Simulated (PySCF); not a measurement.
Gas-phase reaction: 2 GaCl2NH2 + 2 Cl2 + GaH2Cl ⇌ 3 GaCl3 + 2 NH3

Computed with PySCF and rigid-rotor harmonic-oscillator thermochemistry at 1 bar. † marks an energy on the PBE0/def2-TZVP geometry and frequencies. CCSD(T) freezes the core. All species are closed-shell singlets. Ga: all electrons, no relativistic terms. GaCl2NH2, GaH2Cl: computed as isolated molecules; such fragments, hydroxides, amides, oligomers or adducts are transient or little studied in the gas. CCSD(T) isn't extrapolated to the basis-set limit; its ΔH°(298 K) is -727.7 kJ in def2-SVP and -684.8 kJ in def2-TZVPP. The harmonic model lacks anharmonicity and excited electronic states, which grow with temperature; levels with a mode under 35 cm⁻¹ are left out. Soft modes under 120 cm⁻¹ make the harmonic entropy rough for GaCl2NH2.

ΔH° and ΔS° at 298 K: CCSD(T)/def2-SVP† -728 kJ, -45 J/K; PBE/def2-TZVP† -636 kJ, -45 J/K; PBE0/def2-SVP† -703 kJ, -45 J/K; r2SCAN/def2-TZVP† -681 kJ, -45 J/K; ωB97X-V/def2-TZVP† -668 kJ, -45 J/K.

Q: With the heat capacities included, give log10 K (1 bar) at 500, 600, 1000, 1200, 1400 K from CCSD(T)/def2-SVP†, PBE/def2-TZVP†, PBE0/def2-SVP†, r2SCAN/def2-TZVP†, ωB97X-V/def2-TZVP†.

A: 
| T (K) | CCSD(T)/def2-SVP† | PBE/def2-TZVP† | PBE0/def2-SVP† | r2SCAN/def2-TZVP† | ωB97X-V/def2-TZVP† |
|---|---|---|---|---|---|
| 500 | 73.6 | 64.1 | 71.0 | 68.7 | 67.4 |
| 600 | 60.9 | 52.9 | 58.8 | 56.8 | 55.7 |
| 1000 | 35.3 | 30.5 | 34.0 | 32.9 | 32.2 |
| 1200 | 28.9 | 24.9 | 27.8 | 26.8 | 26.3 |
| 1400 | 24.2 | 20.8 | 23.3 | 22.5 | 22.0 |
